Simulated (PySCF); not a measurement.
Gas-phase reaction: 2 SiH₄ + 4 CH = H₃SiCCH + (CH₃)₂SiH₂

Method: PySCF energies plus ideal-gas RRHO corrections (1 bar). † marks an energy on the PBE0/def2-TZVP geometry and frequencies; other levels use their own. 6-31G* has spherical d functions here. Open shells (unrestricted): CH (multiplicity 2, electronic degeneracy 4); the rest are closed-shell singlets. Spin-orbit splitting is ignored; it lowers the true energy and changes the entropy of CH. B3LYP is the form with VWN-RPA correlation. The harmonic model lacks anharmonicity and excited electronic states, which grow with temperature; levels with a mode under 35 cm⁻¹ are left out. Internal rotation in (CH₃)₂SiH₂ is treated as a harmonic vibration of one conformer, which makes the entropy rough. Warning, spin contamination: CH (B3LYP/def2-TZVP†, BLYP/def2-TZVP†).

ΔH° and ΔS° at 298 K: B3LYP/6-31G* -2254 kJ, -576 J/K; B3LYP/def2-TZVP† -2235 kJ, -576 J/K; BLYP/def2-TZVP† -2219 kJ, -576 J/K.

Problem. With the heat capacities included, give log10 K (1 bar) at 600, 1000, 1200, 1800, 2500 K from B3LYP/6-31G*, B3LYP/def2-TZVP†, BLYP/def2-TZVP†.

Solution. 
```csv
T (K),B3LYP/6-31G*,B3LYP/def2-TZVP†,BLYP/def2-TZVP†
600,165.9,164.3,162.9
1000,87.3,86.3,85.5
1200,67.7,66.9,66.2
1800,35.1,34.6,34.2
2500,17.1,16.8,16.4
```
